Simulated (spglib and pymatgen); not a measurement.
```cif
data_H2Au2O4
_chemical_formula_sum 'H2 Au2 O4'
_space_group_name_H-M_alt 'P-1'
_space_group_IT_number 2
_space_group_name_Hall '-P 1'
_cell_length_a 4.07556
_cell_length_b 4.65955
_cell_length_c 5.40537
_cell_angle_alpha 92.282
_cell_angle_beta 90.178
_cell_angle_gamma 114.892
loop_
_space_group_symop_operation_xyz
  'x, y, z'
  '-x, -y, -z'
loop_
_atom_site_label
_atom_site_type_symbol
_atom_site_symmetry_multiplicity
_atom_site_Wyckoff_symbol
_atom_site_fract_x
_atom_site_fract_y
_atom_site_fract_z
_atom_site_occupancy
H1 H 2 i 0.07207 0.01369 0.75063 1
Au1 Au 1 c 0.00000 0.50000 0.00000 1
Au2 Au 1 h 0.50000 0.50000 0.50000 1
O1 O 2 i 0.24074 0.27882 0.79784 1
O2 O 2 i 0.04638 0.27783 0.29730 1
```

Task: How many optical modes are there at Γ, of which symmetry, and which show in IR and Raman spectra?

Result: Point group -1, 8 atoms in the primitive cell, 24 modes. Γ = 9Ag + 15Au. Acoustic: 3Au. IR active: 12Au. Raman active: 9Ag. Silent: none. (Labels as in phonopy's character tables, standard setting.)

Task: State what symmetry allows for the dielectric, piezoelectric and elastic tensors.

Result: 
| Item | Value |
|---|---|
| Point group | -1 |
| Centre of inversion | yes |
| Chiral (Sohncke) group | no |
| Spontaneous polarisation | forbidden |
| Dielectric tensor | 6 independent; non-zero ε11, ε22, ε33, ε23, ε13, ε12 |
| Piezoelectric tensor | all zero |
| Elastic tensor | 21 independent; non-zero C11, C12, C13, C14, C15, C16, C22, C23, C24, C25, C26, C33, C34, C35, C36, C44, C45, C46, C55, C56, C66 |

(Cartesian frame: a along x, b in the xy plane; Voigt indices.)

Structure: Materials Project mp-996998, relaxed with DFT. (spglib and pymatgen; tolerance 0.01 Å.)
